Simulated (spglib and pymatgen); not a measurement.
The cell below is in an arbitrary setting: basis, origin, orientation and order of atoms are not standard.

```xyz
14
Lattice="-3.6603 1.9805 -4.9745 -5.3373 1.3857 4.4789 0.5975 6.7916 -1.3891" Properties=species:S:1:pos:R:3 pbc="T T T"
Cl    -1.8348     6.3079    -0.7565
Cl    -4.7456     8.0624    -1.9316
Cl    -6.3695     5.0106    -0.1250
Cl    -0.8084     2.5680    -1.1739
Hg    -3.3515     2.3481    -4.0222
Hg    -6.5685     3.4993    -2.5780
Hg    -3.5890     3.7893    -0.6495
Hg    -7.4867     7.2111    -2.2512
Hg    -4.2697     6.0599    -3.6955
Hg    -5.9589     7.8779     0.8955
O     -2.9180     3.7001     1.3485
O     -4.1787     7.5008     1.9626
O     -4.2599     3.8785    -2.6474
O     -2.4017     6.8694    -4.6507
```

Q: What is the symmetry of this crystal? Give space group, standard cell and sites.

A: Monoclinic, point group 2/m, Pearson symbol mP14; the primitive cell holds 14 atoms. Sites, in one of the equivalent choices of origin:

Space group P2₁/c (No. 14); a = 6.486 Å, b = 7.104 Å, c = 6.958 Å, α = γ = 90.00°, β = 113.75°

```tsv
atom	site	symmetry	x	y	z
Hg	4e	1	0.5768	0.1360	0.2386
Hg	2a	-1	0.0000	0.0000	0.0000
Cl	4e	1	0.2205	0.1259	0.4608
O	4e	1	0.3250	0.8961	0.0604
```

The structure is the DFT-relaxed one (GGA, GGA+U or r2SCAN) of Materials Project entry mp-22999. Analysis: spglib and pymatgen, 0.01 Å.
